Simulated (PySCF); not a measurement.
Gas-phase reaction: Sn(OH)2 + 2 C3H6 (cyclic) ⇌ SnH2 + 2 HCO + C4H10 (n-butane)

Energies from PySCF, thermal terms from the rigid-rotor harmonic-oscillator model, ideal gas at 1 bar. † marks an energy on the PBE0/def2-TZVP geometry and frequencies; other levels use their own. MP2 freezes the core. Open shells (unrestricted): HCO (multiplicity 2); the rest are closed-shell singlets. B3LYP is the form with VWN-RPA correlation. Sn: scalar-relativistic def2 core potential, no spin-orbit coupling. Sn(OH)2, SnH2: computed as isolated molecules; such fragments, hydroxides, amides, oligomers or adducts are transient or little studied in the gas. MP2 isn't extrapolated to the basis-set limit.

```
level               ΔH°(298 K), kJ
------------------  --------------
B3LYP/def2-TZVP†               421
BLYP/def2-TZVP†                ___
MP2/def2-TZVPP†                ___
PBE0/def2-SVP†                 427
PBE0/def2-TZVP                 ___
r2SCAN/def2-TZVP†              458
ωB97M-V/def2-TZVP†             462
ωB97X-V/def2-TZVP†             ___
```

### Question
Complete the blanks.

### Answer

- BLYP/def2-TZVP†, ΔH°(298 K), kJ: 398
- MP2/def2-TZVPP†, ΔH°(298 K), kJ: 504
- PBE0/def2-TZVP, ΔH°(298 K), kJ: 468
- ωB97X-V/def2-TZVP†, ΔH°(298 K), kJ: 464
